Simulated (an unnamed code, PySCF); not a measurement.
Process, species as SMILES: CC(=O)O + 2 C (CH4) → C=O (CH2O) [formaldehyde] + CC (C2H6) + CO (CH4O) [methanol]
Geometries: B3LYP-D3(BJ)/def2-TZVP minima from the unnamed code, one conformer each, not searched for the lowest.
Geometry of the first species:
```
C
O 1 1.2025
O 1 1.3558 2 122.39
H 3 0.9701 1 106.86 2 -0.03
C 1 1.5012 2 126.08 3 -179.94
H 5 1.0858 1 109.58 2 -0.86
H 5 1.0907 6 110.18 1 120.98
H 5 1.0909 6 110.09 7 118.23
```

Quantity: bond separation energy (enthalpy at 298 K, with B3LYP-D3(BJ) rigid-rotor harmonic-oscillator terms from PySCF), in eV. Correlated levels leave the core frozen unless marked. Spin-orbit coupling is left out. Non-relativistic. CBS(X,Y): correlation extrapolated as X^-3; Hartree-Fock from the larger set. [CCSD(T)-MP2]/basis is that difference in the basis named.

| level | program | bond separation energy (eV) |
|---|---|---|
| HF/STO-3G | unnamed code | 1.48 |
| HF/cc-pVTZ | unnamed code | 1.87 |

Task: Predict the RI-MP2/CBS(cc-pVTZ,cc-pVQZ)+[CCSD(T)-MP2]/cc-pVTZ result (unnamed code).

Result: 1.90 eV, so HF/cc-pVTZ differs from it by -0.03 eV.
